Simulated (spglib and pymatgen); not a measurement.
Space group Pnma (No. 62); a = 7.3364 Å, b = 6.3734 Å, c = 7.2146 Å, α = 90.00°, β = 90.00°, γ = 90.00°

| atom | site | symmetry | x | y | z |
|---|---|---|---|---|---|
| Li | 4a | -1 | 0.0000 | 0.0000 | 0.0000 |
| Ti | 4c | .m. | 0.1641 | 0.2500 | 0.7213 |
| P | 4c | .m. | 0.3740 | 0.2500 | 0.1298 |
| O | 8d | 1 | 0.3716 | 0.0567 | 0.2546 |
| O | 4c | .m. | 0.1085 | 0.7500 | 0.1554 |
| O | 4c | .m. | 0.2061 | 0.2500 | 0.0024 |
| O | 4c | .m. | 0.0494 | 0.2500 | 0.4845 |

Task: How many optical modes are there at Γ, of which symmetry, and which show in IR and Raman spectra?

Result: Point group mmm, 32 atoms in the primitive cell, 96 modes. Γ = 13Ag + 8B1g + 13B2g + 8B3g + 11Au + 16B1u + 11B2u + 16B3u. Acoustic: B1u + B2u + B3u. IR active: 15B1u + 10B2u + 15B3u. Raman active: 13Ag + 8B1g + 13B2g + 8B3g. Silent: 11Au. (Labels as in phonopy's character tables, standard setting.)

Coordinates from mp-6668 of the Materials Project (computed, not measured). (spglib and pymatgen; tolerance 0.01 Å.)
